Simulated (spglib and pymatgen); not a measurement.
Simulated powder pattern, Cu Kα, λ = 1.54184 Å (kinematic, ideal powder, no thermal factors, no anomalous dispersion; the 14 strongest lines at most, above 1 %, up to 2θ = 90°):

```json
[
 {"2θ (°)": "11.29", "I/Imax (%)": "47"},
 {"2θ (°)": "24.52", "I/Imax (%)": "83"},
 {"2θ (°)": "24.91", "I/Imax (%)": "54"},
 {"2θ (°)": "24.95", "I/Imax (%)": "54"},
 {"2θ (°)": "33.65", "I/Imax (%)": "28"},
 {"2θ (°)": "33.95", "I/Imax (%)": "38"},
 {"2θ (°)": "33.98", "I/Imax (%)": "38"},
 {"2θ (°)": "34.33", "I/Imax (%)": "32"},
 {"2θ (°)": "35.55", "I/Imax (%)": "100"},
 {"2θ (°)": "43.64", "I/Imax (%)": "17"},
 {"2θ (°)": "43.69", "I/Imax (%)": "17"},
 {"2θ (°)": "50.26", "I/Imax (%)": "37"},
 {"2θ (°)": "51.12", "I/Imax (%)": "16"},
 {"2θ (°)": "59.74", "I/Imax (%)": "23"}
]
```

Question: To which candidate does the pattern belong?
A. Rb2CuCl4, Cmce (No. 64), a = 15.6726 Å, b = 7.1363 Å, c = 7.1477 Å, α = β = γ = 90.00°
B. RbCu2Br3, Cmcm (No. 63), a = 10.1477 Å, b = 12.8400 Å, c = 5.2015 Å, α = β = γ = 90.00°
C. Rb2CuF4, I4/mmm (No. 139), a = b = 4.1952 Å, c = 13.2546 Å, α = β = γ = 90.00°
D. RbCu3S2, C2/m (No. 12), a = 14.5901 Å, b = 3.8856 Å, c = 8.4561 Å, α = γ = 90.00°, β = 111.76°

Answer: A, Rb2CuCl4, Cmce (No. 64), a = 15.6726 Å, b = 7.1363 Å, c = 7.1477 Å, α = β = γ = 90.00°

Other candidates: RbCu3S2, DFT-relaxed, Materials Project mp-10985; RbCu2Br3, DFT-relaxed, Materials Project mp-567644; Rb2CuF4, DFT-relaxed, Materials Project mp-1025177.

The structure is the DFT-relaxed one (GGA, GGA+U or r2SCAN) of Materials Project entry mp-23508. (spglib and pymatgen; tolerance 0.01 Å.)
